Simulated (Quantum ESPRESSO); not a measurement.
```yaml
crystal:
  lattice:
    - [4.23065, 0.00000, 0.00000]
    - [0.00000, 4.23065, 0.00000]
    - [0.00000, 0.00000, 8.49487]
  atoms:
    - { symbol: Sr, position: [0.00000, 0.50000, 0.14754] }
    - { symbol: Sr, position: [0.50000, 0.00000, 0.82967] }
    - { symbol: H, position: [0.50000, 0.50000, 0.99470] }
    - { symbol: H, position: [0.00000, 0.00000, 0.99470] }
    - { symbol: Br, position: [0.00000, 0.50000, 0.69236] }
    - { symbol: I, position: [0.50000, 0.00000, 0.34103] }
```
The cell was made here from a computed Materials Project entry: one of 2 I replaced by Br, cell and atoms relaxed (PBE without dispersion, pw.x of a modified build of Quantum ESPRESSO, symmetry kept). The parent is SrHI in P4/nmm; whether this form has been observed was not checked. The swapped cell is a model, not a known phase. Stability against distortions was not tested. The layers lie 3.0 Å apart; this gap hangs on dispersion, and neither it nor the stacking was checked against the measured crystal.

A lattice sum over point charges, one formal value an element (Sr +2, H -1, I -1, Br -1), with no Sternheimer factor, costs far less than a self-consistent run. Taken along the main axis of each site's self-consistent tensor, it gives:

```csv
site,"V along that axis, point charges (a.u.)"
Sr1 (atom 1),0.000
Sr2 (atom 2),0.002
Br (atom 5),-0.014
I (atom 6),-0.002
```

**Question.** How do the values of PBE PAW (JTH datasets; density from pw.x of Quantum ESPRESSO, gradients reconstructed from it by a script) compare?

**Answer.** 
```
site  Vzz, PAW (a.u.)  PAW over point charges
----  ---------------  ----------------------
Sr1             0.317                       –
Sr2             0.342                       –
Br             -0.603                      44
I               0.126                       –
```
  Cores are frozen. Against all-electron runs on small test molecules, this scheme's |Vzz| missed by −5 % on Br. Sr, I had no test against all-electron runs. Spin–orbit coupling is left out, a limit on I.
